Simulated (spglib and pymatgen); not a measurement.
```cif
data_Ce4Cs8I24Na4
_chemical_formula_sum 'Cs8 Na4 Ce4 I24'
_space_group_name_H-M_alt 'Fm-3m'
_space_group_IT_number 225
_space_group_name_Hall '-F 4 2 3'
_cell_length_a 12.57883
_cell_length_b 12.57883
_cell_length_c 12.57883
_cell_angle_alpha 90.000
_cell_angle_beta 90.000
_cell_angle_gamma 90.000
loop_
_atom_site_label
_atom_site_type_symbol
_atom_site_symmetry_multiplicity
_atom_site_Wyckoff_symbol
_atom_site_fract_x
_atom_site_fract_y
_atom_site_fract_z
_atom_site_occupancy
Cs1 Cs 8 c 0.25000 0.25000 0.25000 1
Na1 Na 4 b 0.50000 0.50000 0.50000 1
Ce1 Ce 4 a 0.00000 0.00000 0.00000 1
I1 I 24 e 0.00000 0.00000 0.24855 1
```

Q: What layers does a cut along (111) meet, and what is the surface unit cell?

A: Surface mesh 8.895 Å × 8.895 Å, angle 120.0°, area 68.51 Å². The stacking repeats (up to a lateral shift) every 7.262 Å. Layers (atoms within 0.1 Å grouped), per mesh:

```json
[
 {"layer": "1", "height (Å)": "0.00", "atoms": "Na", "formal charge": "+1", "gap to next (Å)": "1.82"},
 {"layer": "2", "height (Å)": "1.82", "atoms": "Cs I3", "formal charge": "-2", "gap to next (Å)": "1.81"},
 {"layer": "3", "height (Å)": "3.63", "atoms": "Ce", "formal charge": "+3", "gap to next (Å)": "1.81"},
 {"layer": "4", "height (Å)": "5.44", "atoms": "I3 Cs", "formal charge": "-2", "gap to next (Å)": "1.82"}
]
```

With formal charges Cs +1, Na +1, Ce +3, I -1: every repeat unit of whole layers carries a dipole, Tasker type III (polar); the ideal cut needs charge compensation.

Coordinates from mp-1112656 of the Materials Project (computed, not measured). Analysis: spglib and pymatgen, 0.01 Å.
